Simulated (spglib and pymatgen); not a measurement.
Film: K(CuSe)2, I4/mmm (No. 139), a = b = 3.9342 Å, c = 13.8282 Å, α = β = γ = 90.00°.

Substrate: Ge, Fd-3m, origin choice 1 (No. 227), a = b = c = 5.6749 Å, α = β = γ = 90.00°; face (001).

**Question.** Find a small coincidence cell for low-index faces of K(CuSe)2 on Ge (001), and its misfit.

**Answer.** This is not unique; one that fits is lattice matching after Zur and McGill, cells up to 250 Å², about 3 % in length and 1 % in angle, strain as put on the film; geometry alone, chemistry at the interface ignored.

```json
[
 {"film face": "(001)", "film meshes": "1", "substrate meshes": "1", "area (Å²)": "16.1", "side 1 (Å)": "4.01", "side 2 (Å)": "4.01", "angle (°)": "90.0", "strain 1 (%)": "+2.0", "strain 2 (%)": "+2.0"},
 {"film face": "(100)", "film meshes": "2", "substrate meshes": "7", "area (Å²)": "112.7", "side 1 (Å)": "4.01", "side 2 (Å)": "28.09", "angle (°)": "90.0", "strain 1 (%)": "+2.0", "strain 2 (%)": "+1.6"},
 {"film face": "(110)", "film meshes": "4", "substrate meshes": "10", "area (Å²)": "161.0", "side 1 (Å)": "5.67", "side 2 (Å)": "28.37", "angle (°)": "90.0", "strain 1 (%)": "+2.0", "strain 2 (%)": "+2.6"},
 {"film face": "(101)", "film meshes": "4", "substrate meshes": "7", "area (Å²)": "112.7", "side 1 (Å)": "4.01", "side 2 (Å)": "28.09", "angle (°)": "90.0", "strain 1 (%)": "+2.0", "strain 2 (%)": "-2.3"}
]
```

Ge: Structure: Materials Project mp-32, relaxed with DFT.

Coordinates from mp-567657 of the Materials Project (computed, not measured). (spglib and pymatgen; tolerance 0.01 Å.)
